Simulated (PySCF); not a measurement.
Gas-phase reaction: 2 BaCl₂ → 2 BaCl + Cl₂

Energies from PySCF (xtb for GFN2), thermal terms from the rigid-rotor harmonic-oscillator model, ideal gas at 1 bar. Table values come from the NASA 1993 polynomials. S°(298 K) at PBE0/def2-TZVP differs from the NASA 1993 table for BaCl₂ (-5 J/mol/K); whether the harmonic model or the table's entry is off was not settled. † marks an energy on the PBE0/def2-TZVP geometry and frequencies; other levels use their own. MP2 freezes the core. Open shells (unrestricted): BaCl (multiplicity 2); the rest are closed-shell singlets. GFN2 has no spin-polarisation term. Ba: scalar-relativistic def2 core potential, no spin-orbit coupling. MP2 isn't extrapolated to the basis-set limit; its ΔH°(298 K) is 691.0 kJ in def2-SVP and 708.3 kJ in def2-TZVPP. The harmonic model lacks anharmonicity and excited electronic states, which grow with temperature; levels with a mode under 35 cm⁻¹ are left out. Soft modes under 120 cm⁻¹ make the harmonic entropy rough for BaCl₂. The table's entry may be an old estimate for BaCl₂, BaCl (not checked at source).

log10 K (1 bar standard state):

| T (K) | table | BLYP/def2-TZVP† | GFN2-xTB | MP2/def2-SVP† |
|---|---|---|---|---|
| 500 | -69.9 | -63.8 | -23.3 | -67.0 |
| 800 | -42.0 | -38.0 | -12.9 | -40.0 |
| 1400 | -22.1 | -19.6 | -5.5 | -20.8 |
| 2000 | -14.2 | -12.3 | -2.6 | -13.1 |
| 2500 | -10.5 | -8.9 | -1.2 | -9.6 |
Ten kJ in ΔG° is worth 1.04 decades in K at 500 K and 0.21 at 2500 K.
